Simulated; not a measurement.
Output of a run (abridged):

```
WARN dft: RAYON_NUM_THREADS=1 ignored (pool sized by the plan → 1); use --threads N
Pseudopotentials: kind: paw
Pseudopotential: Sn, paw, valence charge 14
Pseudopotential: O, paw, valence charge 6
Crystal: 12 atoms, lattice volume = 320.890 Å³
Basis set: ecut = 420.4159175005146 eV, 6295 PW (Γ), exchange–correlation on 48×64×288 points (8 copies of the dense FFT grid, shifted against one another)
Bands: 64, of which v1, the nominal top of the filled ones, is band 52 counted from 1 (51 counted from 0)
Symmetry: 1 space group operations
Space group: P1 (ITA 1), of the structure as read, at distance tolerance 6.8e-5 Å
k-points: 18 of 35 (time reversal used)
Initial density: superposition of atomic densities (neutral atoms: chi_scale 0, normalization atom), corrected by the library's trained network
Initial wavefunctions: pseudopotential atomic-orbital guess
Eigensolver: davidson
Functional: x = pbe(κ = 0.804, μ = 0.2195149727645171), c = pbe(β = 0.06672455060314922)
SCF iter   1: F=—  HF=-28633.208308 eV  |F-HF|=—  |Δ(HF+E_count)|=         —  Δρ=1.84e-3  dr2=1.20e-2  ethr=1.77e-3  p=-0.024 e·Å  D=-1.33e-2 V/Å  ΔV_dip=0.28 eV  dr2_dipole=5.58e-3  V_vac-E_F(+/−)=6.75/6.47 eV  ⟨swp⟩=7.7  Hψ=5134  notcnv=0
all-band conjugate gradients solve this SCF's bands
efield: sawtooth ramp at fractional position 0.9509 (placed from the atoms, in the widest stretch of the axis that holds none …
preconditioner: auto → Resta (q_TF=auto, 2.261 Å⁻¹)
SCF iter   2: F=—  HF=-28633.206076 eV  |F-HF|=—  |Δ(HF+E_count)|=   2.81e-3  S|Δr|=   5.22e-2  Δρ=1.14e-3  dr2=3.05e-3  ethr=1.16e-5  p=-0.058 e·Å  D=-3.27e-2 V/Å  ΔV_dip=0.69 eV  dr2_dipole=1.61e-4  V_vac-E_F(+/−)=6.88/6.20 eV  ⟨swp⟩=2.4  Hψ=2276  notcnv=0
   [... lines left out ...]
SCF iter  11: F=—  HF=-28633.212639 eV  |F-HF|=—  |Δ(HF+E_count)|=   5.40e-6  S|Δr|=   1.02e-7  Δρ=3.89e-5  dr2=7.52e-6  ethr=7.07e-11  p=-0.056 e·Å  D=-3.17e-2 V/Å  ΔV_dip=0.67 eV  dr2_dipole=2.44e-7  V_vac-E_F(+/−)=7.06/6.40 eV  ⟨swp⟩=5.0  Hψ=3167  notcnv=0
SCF iter  12: F=—  HF=-28633.212643 eV  |F-HF|=—  |Δ(HF+E_count)|=   3.68e-6  S|Δr|=   1.22e-8  Δρ=1.61e-5  dr2=1.44e-6  ethr=7.07e-11  p=-0.056 e·Å  D=-3.17e-2 V/Å  ΔV_dip=0.67 eV  dr2_dipole=1.69e-7  V_vac-E_F(+/−)=7.07/6.40 eV  ⟨swp⟩=4.1  Hψ=2641  notcnv=0
SCF iter  13: F=—  HF=-28633.212646 eV  |F-HF|=—  |Δ(HF+E_count)|=   3.01e-6  S|Δr|=   1.72e-8  Δρ=4.65e-6  dr2=1.42e-7  ethr=7.07e-11  p=-0.056 e·Å  D=-3.17e-2 V/Å  ΔV_dip=0.67 eV  dr2_dipole=1.62e-8  V_vac-E_F(+/−)=7.07/6.41 eV  ⟨swp⟩=4.0  Hψ=2621  notcnv=0
SCF iter  14: F=-28633.212647 eV  HF=-28633.212647 eV  |F-HF|=1.14e-9  |Δ(HF+E_count)|=   9.92e-7  S|Δr|=   6.11e-9  Δρ=1.60e-6  dr2=9.40e-9  ethr=7.07e-11  p=-0.056 e·Å  D=-3.17e-2 V/Å  ΔV_dip=0.66 eV  dr2_dipole=7.34e-11  V_vac-E_F(+/−)=7.07/6.41 [...]
SCF 1 converged in 14 iterations: F = -28633.212647 eV  dr2 = 9.40e-9
SCF converged after 14 iterations
Stability not checked (fill_not_monotonic)
Free energy (F): -28633.212647 eV
F+E_penalty+E_count: -28633.212647 eV  (lagrangian_ev)
Harris-Foulkes:  -28633.212647 eV  (|F-HF|=1.14e-9)
Internal energy: -28633.212647 eV  (E = F + TS)
E sigma→0 (E₀):  -28633.212647 eV
Fermi energy:    1.016561 eV
Smearing:        width narrowed from 0.2721 eV (input) to 0.1370 eV after iteration 8, whose occupations did not sum to the number of electrons (Fermi level in …
Step filling:    the computed levels leave a gap of 1.0480 eV = 7.6 smearing widths
Dipole field:    D = -0.031644 V/Å  (p = -0.056116 e·Å, saw-weighted, corrected)
Work function:   Φ+ = 7.0714 eV   Φ− = 6.4072 eV
Levels:          The Fermi level and band energies are counted from a zero that moves with the ramp; work functions are not
--- Per-component energies (eV) ---
  E_band       = -1195.893966
  E_kinetic    = 2155.310780
  E_local      = -72970.186330  (includes V_loc(G=0)·N_el)
  E_nonlocal   = 267.315599
  E_hartree    = 36123.620173
  E_xc         = -2107.386041
  E_vxc        = -1123.854309  (∫ρ·V_xc dr)
  E_paw        = -17852.120091  (= ΣΔE_a)
  E_vpaw       = -1771.675118  (= ΣTr[D̂ρ^β])
  E_aug_tail   = 0.019631  (compensation charges beyond the density's cutoff)
  E_efield     = 0.000888  (sawtooth field / dipole correction)
  E_vefield    = -0.073267  (∫n·V_field dr)
  E_ewald      = 25750.212745
  E_smearing   = 0.000000  (= −TS)
  E_closure    = 0.000000  (closes the sum)
  E_count      = -0.000000  (occupations off the electron count; not in F)
  Σ components = -28633.212647   (vs F -28633.212647, Δ=0.00e0)
--- Forces (eV/Å), atoms counted from 1 ---
   [... lines left out ...]
  atom   8  O      0.33390013     1.10417381    -0.26929240
  atom   9  O      0.26361426     1.25857377    -0.30083121
  atom  10  O      0.09774310     1.00603819    -0.32411930
  atom  11  O      0.00225495    -0.48217091    -0.69478054
  atom  12  O      0.39223908    -0.24651145    -0.20154318
  max |Σ_I F_I| component: 3.49e-5 eV/Å
--- Band table (eV; the first three rows and the last of 18) ---
  k-point 0: bands = ["-21.0264", "-20.8307", "-20.5073", "-20.3025", "-20.0941", "-20.0849", "-20.0792", "-20.0684", "-20.0541", "-20.0459", "-20.0236", "-19.9816", "-19.9206", "-19.8795", "-19.8506", "-19.8298", "-19.7903", "-19.7718", "-19.7616", [...]
  k-point 1: bands = ["-20.9820", "-20.8256", "-20.5691", "-20.3725", "-20.0938", "-20.0837", "-20.0777", "-20.0635", "-20.0581", "-20.0475", "-20.0398", "-19.9812", "-19.9156", "-19.8816", "-19.8510", "-19.8296", "-19.7909", "-19.7700", "-19.7613", [...]
  k-point 2: bands = ["-20.8622", "-20.8036", "-20.6972", "-20.5218", "-20.0936", "-20.0821", "-20.0761", "-20.0630", "-20.0587", "-20.0492", "-20.0470", "-19.9804", "-19.9041", "-19.8882", "-19.8516", "-19.8294", "-19.7913", "-19.7685", "-19.7608", [...]
  k-point 17: bands = ["-20.9293", "-20.8986", "-20.7996", "-20.6465", "-20.3461", "-20.2455", "-20.1019", "-20.0787", "-20.0697", "-20.0212", "-19.9384", "-19.9315", "-19.8868", "-19.8741", "-19.8643", "-19.8508", "-19.8323", "-19.7674", [...]
```

The structure:

```xyz
12
Lattice="3.2075 0.0000 0.0000 0.0000 4.7648 0.0000 0.0000 0.0000 20.9963" Properties=species:S:1:pos:R:3 pbc="T T T"
Sn     1.6179     2.3721     6.9283
Sn     0.0025     0.0066     9.2863
Sn     1.6243     2.3750    11.6973
Sn     0.0055    -0.0065    14.0337
O      1.6044     3.8365    10.2054
O      1.6201     0.9195     8.3553
O     -0.0175     3.3149     7.8734
O     -0.0153     1.4481     6.0279
O      1.5759     3.8457    15.0068
O      1.6053     0.9356    13.1667
O      0.0127     3.3206    12.6182
O     -0.0134     1.4560    10.7787
```

Question: What input produced this log?

Answer: Other spellings and defaults could give the same log, and not every line can be read from it. The input that was run (DFT, PBE, plane waves, default PAW files):

Input for the program:
```yaml
crystal:
  lattice:
    - [3.20750000, 0.00000000, 0.00000000]
    - [0.00000000, 4.76482000, 0.00000000]
    - [0.00000000, 0.00000000, 20.99630000]
  atoms:
    - { symbol: Sn, position_ang: [1.61789828, 2.37205128, 6.92829609] }
    - { symbol: Sn, position_ang: [0.00249223, 0.00664216, 9.28632755] }
    - { symbol: Sn, position_ang: [1.62434215, 2.37501500, 11.69726969] }
    - { symbol: Sn, position_ang: [0.00549445, -0.00645157, 14.03371696] }
    - { symbol: O, position_ang: [1.60436584, 3.83648059, 10.20537759] }
    - { symbol: O, position_ang: [1.62013712, 0.91947208, 8.35530961] }
    - { symbol: O, position_ang: [-0.01752578, 3.31488051, 7.87344453] }
    - { symbol: O, position_ang: [-0.01525808, 1.44809074, 6.02793275] }
    - { symbol: O, position_ang: [1.57592173, 3.84572434, 15.00676948] }
    - { symbol: O, position_ang: [1.60528639, 0.93557717, 13.16669574] }
    - { symbol: O, position_ang: [0.01272094, 3.32061259, 12.61820940] }
    - { symbol: O, position_ang: [-0.01337207, 1.45600987, 10.77868156] }
basis:
  ecutwfc: 30.9 Ry
kpoints:
  mp_grid: { grid: [7, 5, 1] }
hamiltonian:
  xc: pbe
  pseudopotentials: { kind: paw }
efield:
  axis: 3
  dipole_correction: true
scf:
  occupations: { method: cold, width: 0.02 Ry }
output:
  forces: true
  eigenvalues: true
```

The starting cell comes from a database of computed structures (which also holds hypothetical and non-ambient phases and stackings), without a prior relaxation at this level. The slab is cut from that crystal, and its faces are unrelaxed. Its atoms were displaced at random. Spin polarisation is off, though cut faces can carry moments; a gap of a slab can lie between surface states. Forces in this geometry exceed 1 eV/Å.

The program is a first-principles code.
